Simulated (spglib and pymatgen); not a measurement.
Simulated powder pattern, Cu Kα, λ = 1.54184 Å (kinematic, ideal powder, no thermal factors, no anomalous dispersion; the 14 strongest lines at most, above 1 %, up to 2θ = 90°):

```csv
2θ (°),I/Imax (%)
24.27,28
25.50,100
28.90,37
31.19,48
31.92,22
33.87,53
35.65,33
37.94,16
39.91,16
44.24,25
45.23,18
46.70,18
49.18,16
50.40,21
```

Task: Which structure gives this pattern?
A) Hg(IO3)2, P2₁ (No. 4), a = 5.7760 Å, b = 5.6362 Å, c = 8.9861 Å, α = γ = 90.00°, β = 103.05°
B) Co2HgO4, Pmmn, origin choice 1 (No. 59), a = 5.6072 Å, b = 11.4703 Å, c = 4.8484 Å, α = β = γ = 90.00°
C) Hg2Sb2O7, Fd-3m, origin choice 1 (No. 227), a = b = c = 10.4066 Å, α = β = γ = 90.00°
D) Hg2Mo2O7, P-1 (No. 2), a = 7.0980 Å, b = 7.1612 Å, c = 8.1712 Å, α = 64.72°, β = 66.40°, γ = 66.88°

Result: B, Co2HgO4, Pmmn, origin choice 1 (No. 59), a = 5.6072 Å, b = 11.4703 Å, c = 4.8484 Å, α = β = γ = 90.00°

Other candidates: Hg2Mo2O7, DFT-relaxed, Materials Project mp-554533; Hg(IO3)2, DFT-relaxed, Materials Project mp-23407; Hg2Sb2O7, DFT-relaxed, Materials Project mp-557697.

The structure is the DFT-relaxed one (GGA, GGA+U or r2SCAN) of Materials Project entry mp-770995. Worked out with spglib and pymatgen to 0.01 Å.
